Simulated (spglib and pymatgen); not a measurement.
Film: Cs2LiErCl6, Fm-3m (No. 225), a = b = c = 10.5882 Å, α = β = γ = 90.00°.

Substrate: Al2O3, R-3c, hexagonal axes (No. 167), a = b = 4.8050 Å, c = 13.1162 Å, α = β = 90.00°, γ = 120.00°; face (001).

Problem. Find a small coincidence cell for low-index faces of Cs2LiErCl6 on Al2O3 (001), and its misfit.

Solution. This is not unique; one that fits is lattice matching after Zur and McGill, cells up to 250 Å², about 3 % in length and 1 % in angle, strain as put on the film; geometry alone, chemistry at the interface ignored.

| film face | film meshes | substrate meshes | area (Å²) | side 1 (Å) | side 2 (Å) | angle (°) | strain 1 (%) | strain 2 (%) |
|---|---|---|---|---|---|---|---|---|
| (001) | none | – | – | – | – | – | – | – |
| (110) | none | – | – | – | – | – | – | – |
| (111) | 3 | 7 | 140.0 | 12.71 | 12.71 | 60.0 | -2.0 | -2.0 |
| (211) | none | – | – | – | – | – | – | – |

Al2O3: Structure: Materials Project mp-1143, relaxed with DFT.

Coordinates from mp-1111446 of the Materials Project (computed, not measured). (spglib and pymatgen; tolerance 0.01 Å.)
